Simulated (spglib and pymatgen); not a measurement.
# LuNiGe in Pnma

Space group Pnma (No. 62); a = 6.694 Å, b = 4.145 Å, c = 7.152 Å, α = 90.00°, β = 90.00°, γ = 90.00°

```json
[
 {"atom": "Lu", "site": "4c", "symmetry": ".m.", "x": "0.0069", "y": "0.2500", "z": "0.7926"},
 {"atom": "Ni", "site": "4c", "symmetry": ".m.", "x": "0.3077", "y": "0.2500", "z": "0.0801"},
 {"atom": "Ge", "site": "4c", "symmetry": ".m.", "x": "0.1996", "y": "0.2500", "z": "0.4100"}
]
```

### Question
Do the factor-group analysis of the Γ-point phonons.

### Answer
Point group mmm, 12 atoms in the primitive cell, 36 modes. Γ = 6Ag + 3B1g + 6B2g + 3B3g + 3Au + 6B1u + 3B2u + 6B3u. Acoustic: B1u + B2u + B3u. IR active: 5B1u + 2B2u + 5B3u. Raman active: 6Ag + 3B1g + 6B2g + 3B3g. Silent: 3Au. (Labels as in phonopy's character tables, standard setting.)

Coordinates from mp-19922 of the Materials Project (computed, not measured). Analysis: spglib and pymatgen, 0.01 Å.
